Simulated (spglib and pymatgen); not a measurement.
**CsK3 in Fm-3m**

Space group Fm-3m (No. 225); a = b = c = 11.094 Å, α = β = γ = 90.00°

```tsv
atom	site	symmetry	x	y	z
K	8c	-43m	0.2500	0.2500	0.2500
K	4b	m-3m	0.5000	0.5000	0.5000
Cs	4a	m-3m	0.0000	0.0000	0.0000
```

**Question.** Decompose the zone-centre vibrations into irreducible representations and say which are IR or Raman active.

**Answer.** Point group m-3m, 4 atoms in the primitive cell, 12 modes. Γ = T2g + 3T1u. Acoustic: T1u. IR active: 2T1u. Raman active: T2g. Silent: none. (Labels as in phonopy's character tables, standard setting.)

The structure is the DFT-relaxed one (GGA, GGA+U or r2SCAN) of Materials Project entry mp-1185554. Analysis: spglib and pymatgen, 0.01 Å.
